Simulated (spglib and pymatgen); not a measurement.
Simulated powder pattern, Cu Kα1, λ = 1.54056 Å (kinematic, ideal powder, no thermal factors, no anomalous dispersion; the 14 strongest lines at most, above 1 %, up to 2θ = 90°):

```
2θ (°)  I/Imax (%)
------  ----------
23.29           16
24.20           32
26.06           47
26.75           22
34.52           77
35.20           16
35.29          100
37.25           25
39.40           36
39.67           19
40.00           20
44.09           34
51.93           16
58.87           21
```

Question: To which candidate does the pattern belong?
A) Ca(FeSi)2, I4/mmm (No. 139), a = b = 3.9439 Å, c = 9.8873 Å, α = β = γ = 90.00°
B) Er(FeSi)2, I4/mmm (No. 139), a = b = 3.8609 Å, c = 9.7925 Å, α = β = γ = 90.00°
C) Ce(FeSi)2, I4/mmm (No. 139), a = b = 4.0004 Å, c = 9.4130 Å, α = β = γ = 90.00°
D) Er3Fe2Si3, Cmcm (No. 63), a = 4.1048 Å, b = 10.3737 Å, c = 13.6207 Å, α = β = γ = 90.00°

Answer: D, Er3Fe2Si3, Cmcm (No. 63), a = 4.1048 Å, b = 10.3737 Å, c = 13.6207 Å, α = β = γ = 90.00°

Other candidates: Er(FeSi)2, DFT-relaxed, Materials Project mp-5688; Ca(FeSi)2, DFT-relaxed, Materials Project mp-1068250; Ce(FeSi)2, DFT-relaxed, Materials Project mp-3035.

Coordinates from mp-1212880 of the Materials Project (computed, not measured). Analysis: spglib and pymatgen, 0.01 Å.
